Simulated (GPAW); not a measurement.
# 1 ML Fe on Cu(001), 2 substrate layers: exchange couplings by hand from total energies

Aim: get Heisenberg couplings of 1 ML Fe on Cu(001), 2 substrate layers from the energies of collinear orders, with pencil and paper, and test them on an order left out of the fit.

Program: GPAW 26.7.0. Level of theory: LDA; plane waves with GPAW's PAW setups, scalar-relativistic. Results are calculated unless marked as measured.

## Step 1: The starting structure

The cell holds 3 atoms: 2 Cu and 1 Fe. Cell: a = 2.556 Å, b = 2.556 Å, c = 17.589 Å, α = 90.0°, β = 90.0°, γ = 90.0°. pseudomorphic film on the substrate's lattice, hard-sphere layer spacings, unrelaxed, 14 A of vacuum. Vacuum lies along c.

## Step 2: The parallel order

All energies count from this run.

The input, order1.py:

```python
import json
import numpy as np
from ase import Atoms
from ase.parallel import paropen, parprint
from gpaw import GPAW

atoms = Atoms(['Cu', 'Cu', 'Fe'],
    cell=[[2.556191, 0.0, 0.0],
         [0.0, 2.556191, 0.0],
         [0.0, 0.0, 17.589317]],
    scaled_positions=[[0.0, 0.0, 0.397969],
         [0.5, 0.5, 0.50073],
         [0.0, 0.0, 0.602031]],
    pbc=True,
    magmoms=[0.0, 0.0, 2.8])
atoms.calc = GPAW(mode={'name': 'pw', 'ecut': 550},
    xc='LDA',
    kpts={'size': (10, 10, 1), 'gamma': True},
    occupations={'name': 'fermi-dirac', 'width': 0.1},
    convergence={'density': 1e-05, 'energy': 1e-05},
    maxiter=200,
    symmetry={'tolerance': 1e-4},
    txt='order1.txt')
e = atoms.get_potential_energy(force_consistent=True)
res = {'free_energy': e, 'energy_sigma0': atoms.get_potential_energy(), 'fermi_energy': atoms.calc.get_fermi_level()}
res['moments'] = atoms.get_magnetic_moments().tolist()
res['total'] = atoms.get_magnetic_moment()
parprint('site moments (muB):', np.round(res['moments'], 3))
parprint(f"total moment: {res['total']:.3f} muB")
parprint(f'free energy: {e:.6f} eV')
atoms.calc.write('order1.gpw')
with paropen('results.json', 'w') as f:
    json.dump(res, f)
```

On the command line:

```sh
$ OMP_NUM_THREADS=1 mpirun -n 2 gpaw python order1.py > order1.log
```

Log:

```text
site moments (muB): [-0.016  0.062  2.698]
total moment: 2.847 muB
free energy: -16.997391 eV

--- order1.txt ---
Input parameters:
  mode=PW(ecut=550),
  convergence={'density': 1e-05, 'energy': 1e-05},
  kpts=MonkhorstPack(size=(10, 10, 1), gamma=True),
  maxiter=200,
  occupations=Occupations(name='fermi-dirac', width=0.1),
  symmetry=Symmetry(tolerance=0.0001),
  xc=XC(name='LDA')

Diagonalizing LCAO Hamiltonian
[...]
|         11 |        -2.531 |     1.000 |        -2.237 |     1.000 |
|         12 |        -2.531 |     1.000 |        -2.034 |     1.000 |
[...]
|         20 |         4.447 |     0.000 |         4.483 |     0.000 |
|         21 |         5.233 |     0.000 |         5.328 |     0.000 |
|         22 |         7.330 |     0.000 |         7.499 |     0.000 |
|         23 |         7.503 |     0.000 |         8.571 |     0.000 |

No gap
No difference between direct/indirect transitions

[key lines of the parts left out:]
Free energy:     -16.997391
Converged in 21 steps
dipole moment: (-11.809279, -11.809279, -0.002681)  # |e|*Ang
Fermi level: -0.804
```

The job ended after 37 s (2 MPI ranks of Arm Neoverse V2, shared host; peak memory 0.46 GiB; 74 s of CPU time).

Spin moment in the augmentation sphere by atom:

| atom | spin moment in the augmentation sphere (μB) |
| --- | --- |
| Cu1 | -0.02 |
| Cu2 | 0.06 |
| Fe3 | 2.70 |

This step gave:

```yaml
magnetization: 2.847 μB
final_state: ferromagnetic
```

After 21 cycles the largest moment stands at 2.70 μB.

## Step 3: The orders used for the fit

The other orders were run with the same settings, on meshes that hold the same points. Free energies (smearing 0.1 eV, its entropy term included) are divided by the number of Fe atoms; q is in fractions of the reciprocal vectors of the first run's cell.

| order | atoms | mesh | free energy (eV) | eV per Fe | largest moment (μB) |
| --- | --- | --- | --- | --- | --- |
| F + | 3 | 10×10×1 | -16.9974 | -16.9974 | 2.70 |
| AF q=(0,1/2,0) +- | 6 | 10×5×1 | -33.6331 | -16.8165 | 2.54 |

## Step 4: Counting neighbours

With E = −Σ J e_i·e_j over ordered pairs of unit vectors, turning a neighbour from parallel to opposed costs 2J a Fe atom. So an order lies 2 Σ n J over the parallel one, n being the opposed neighbours in each shell.

| shell | distance (Å) | neighbours | opposed in AF q=(0,1/2,0) +- | opposed in AF q=(1/2,1/2,0) +- |
| --- | --- | --- | --- | --- |
| J1 | 2.56 | 4 | 2 | 4 |
| J2 | 3.61 | 4 | 4 | 0 |

Only J1 is kept.

## Step 5: Solving

```
2 × 2 × J1 = +180.86 meV    (AF q=(0,1/2,0) +-)
J1 = +45.22 meV
```

## Step 6: The test

The couplings now give the orders that were left out:

```
2 × 4 × (+45.22) = +361.76 meV    (AF q=(1/2,1/2,0) +-)
```

The runs themselves:

| order | atoms | mesh | free energy (eV) | eV per Fe | largest moment (μB) | over the parallel order (meV) | foretold (meV) |
| --- | --- | --- | --- | --- | --- | --- | --- |
| AF q=(1/2,1/2,0) +- | 6 | 5×10×1 | -33.3551 | -16.6776 | 2.45 | +319.82 | +361.76 |

## Step 7: One more shell

The miss asks for the next shell, which takes one more order into the fit and leaves none for a test.

```
2 × 2 × J1 + 2 × 4 × J2 = +180.86 meV    (AF q=(0,1/2,0) +-)
2 × 4 × J1 = +319.82 meV    (AF q=(1/2,1/2,0) +-)
J1 = +39.98 meV
J2 = +2.62 meV
```

## Step 8: Results

```
J1 (Fe–Fe at 2.56 Å)                : 45.2 meV
largest miss on the orders left out : 42 meV
J1 with 2 shells                    : 40.0 meV
J2 with 2 shells                    : 2.62 meV
```

What this shows: The model misses the order left out by 42 meV, 13 % of the span of the orders, so it holds only roughly. With the next shell added the couplings are J1 = +39.98 and J2 = +2.62 meV, untested. The first dropped shell that the test feels is J2 at 3.61 Å. The site moments spread by 9.2 % over the orders, so moments are not rigid and part of the miss lies outside a spin model. In a metal couplings reach far, and the mesh was not tested. The couplings are effective ones: further shells with opposed neighbours are folded into them or show in the miss. No mean-field temperature is given: it needs a model that holds, an unfrustrated order and couplings in all three dimensions.

[Logs and program files are shortened in this print: banners, set-up blocks, solver, clock and traceback lines can be left out without a mark of their own.]

[Logs are printed without paths, hosts, clocks, repeated set-up lines and the standing remarks that a program may print on its own settings, such as how far it seeks lower states.]

[Hosts, paths, dates, database ids (printed as entryN), source tags and the programs' standing remarks are cut or masked in the printed files.]

[Where a cell is said to come from a database of computed structures, the database is the Materials Project.]
